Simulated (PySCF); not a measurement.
Gas-phase reaction: 4 SiHF2 + F ⇌ SiH4 + 3 SiF3

Method: PySCF energies (xtb for GFN2) plus ideal-gas RRHO corrections (1 bar). † marks an energy on the PBE0/def2-TZVP geometry and frequencies; other levels use their own. MP2 and CCSD(T) freeze the core. Open shells (unrestricted): SiHF2 (multiplicity 2), F (multiplicity 2, electronic degeneracy 6), SiF3 (multiplicity 2); the rest are closed-shell singlets. GFN2 has no spin-polarisation term. Spin-orbit splitting is ignored; it lowers the true energy and changes the entropy of F. SiHF2: computed as isolated molecules; such fragments, hydroxides, amides, oligomers or adducts are transient or little studied in the gas. MP2 isn't extrapolated to the basis-set limit; its ΔH°(298 K) is -662.0 kJ in def2-SVP and -705.6 kJ in def2-TZVPP. CCSD(T) isn't extrapolated to the basis-set limit; its ΔH°(298 K) is -628.6 kJ in def2-SVP and -673.1 kJ in def2-TZVPP. The harmonic model lacks anharmonicity and excited electronic states, which grow with temperature; levels with a mode under 35 cm⁻¹ are left out.

```
level                ΔE electronic, kJ  ΔH°(298 K), kJ  ΔS°(298 K), J/K  ΔG°(800 K), kJ
-------------------  -----------------  --------------  ---------------  --------------
CCSD(T)/def2-SVP†                 -637            -629             -195            -472
CCSD(T)/def2-TZVPP†               -681            -673             -195            -517
GFN2-xTB                          -495            -490             -191            -335
HF/def2-TZVP†                     -529            -521             -195            -365
MP2/def2-TZVPP†                   -714            -706             -195            -549
PBE/def2-SVP                      -664            -656             -193            -502
ωB97X-V/def2-TZVP†                -677            -669             -195            -512
```
ΔH° is lowest at MP2/def2-TZVPP† and highest at GFN2-xTB. No reference value is set beside these.
